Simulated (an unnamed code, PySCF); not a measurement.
Pair of molecules: AsH3 (SMILES [AsH3]) (first 4 atoms) with C3H8 (SMILES CCC); geometry from B3LYP-D3(BJ)/def2-TZVP, rigid monomers moved along the line of their centres of mass till As1···C6 is 4.30 Å.
(charge 0, multiplicity 1):
```xyz
15

As    -0.338    -0.141    -0.373
H      0.044     0.014    -1.842
H      0.729    -1.207    -0.149
H      0.609     0.975     0.051
C      0.696    -0.820     5.224
C      0.207    -0.261     3.891
C     -0.638     0.999     4.051
H      1.299    -1.720     5.086
H      1.309    -0.087     5.755
H     -0.144    -1.077     5.873
H     -0.376    -1.025     3.368
H      1.068    -0.044     3.251
H     -0.986     1.375     3.087
H     -1.518     0.804     4.668
H     -0.067     1.795     4.534
```

Interaction energies are E(AB) − E(A) − E(B) at the monomers' geometry in the complex; basis-set methods are counterpoise corrected.

Frozen-core correlation. Filled d and f shells under p-block atoms count as core.

Codes used: the unnamed code with Gaussian orbitals; PySCF for the dispersion terms. Values without a source in brackets are computed.

PBE/def2-TZVPPD gives -0.34 kcal/mol for the interaction energy.

Question: Where do these levels fall relative to PBE: PBE-D3(BJ)/def2-TZVPPD, r2SCAN/def2-TZVPPD, B3LYP/def2-TZVPPD, MP2/aug-cc-pVDZ, CCSD(T)/aug-cc-pVDZ.

Answer: PBE-D3(BJ)/def2-TZVPPD -0.82; r2SCAN/def2-TZVPPD -0.09; B3LYP/def2-TZVPPD 0.55; MP2/aug-cc-pVDZ -0.51; CCSD(T)/aug-cc-pVDZ -0.48 kcal/mol. 1 of 5 lie above PBE; the widest gap is to PBE-D3(BJ)/def2-TZVPPD.
